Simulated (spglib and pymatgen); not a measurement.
Total pair distribution g(r) of the ideal crystal, all pairs weighted alike, broadened by a Gaussian of σ = 0.08 Å:

```
r (Å)  g(r)
-----  ----
2.1    0.00
2.2    0.01
2.3    0.30
2.4    3.17
2.5    7.98
2.6    4.87
2.7    0.72
2.8    0.03
2.9    0.00
3.0    0.00
3.1    0.00
3.2    0.00
3.3    0.05
3.4    0.42
3.5    1.43
3.6    1.72
3.7    0.59
3.8    0.06
3.9    0.00
4.0    0.00
4.1    0.07
4.2    0.97
4.3    3.94
4.4    4.68
4.5    1.55
4.6    0.14
4.7    0.01
4.8    0.06
4.9    0.60
5.0    1.69
5.1    1.47
5.2    0.40
5.3    0.05
5.4    0.23
5.5    1.01
5.6    2.49
5.7    2.38
5.8    0.63
5.9    0.05
6.0    0.13
```

Problem. Which structure gives this pair distribution?
(A) Nb(GaNi4)3, P4/mmm (No. 123), a = b = 3.5790 Å, c = 14.1463 Å, α = β = γ = 90.00°
(B) NbNi6Mo, Pmm2 (No. 25), a = 4.2145 Å, b = 5.0285 Å, c = 4.4693 Å, α = β = γ = 90.00°
(C) NbVNi, Amm2 (No. 38), a = 8.0692 Å, b = 4.8951 Å, c = 8.4667 Å, α = β = γ = 90.00°

Solution. A, Nb(GaNi4)3, P4/mmm (No. 123), a = b = 3.5790 Å, c = 14.1463 Å, α = β = γ = 90.00°

Other candidates: NbVNi, DFT-relaxed, Materials Project mp-1220599; NbNi6Mo, DFT-relaxed, Materials Project mp-1220426.

Coordinates from mp-1220743 of the Materials Project (computed, not measured). By spglib and pymatgen, symprec 0.01 Å.
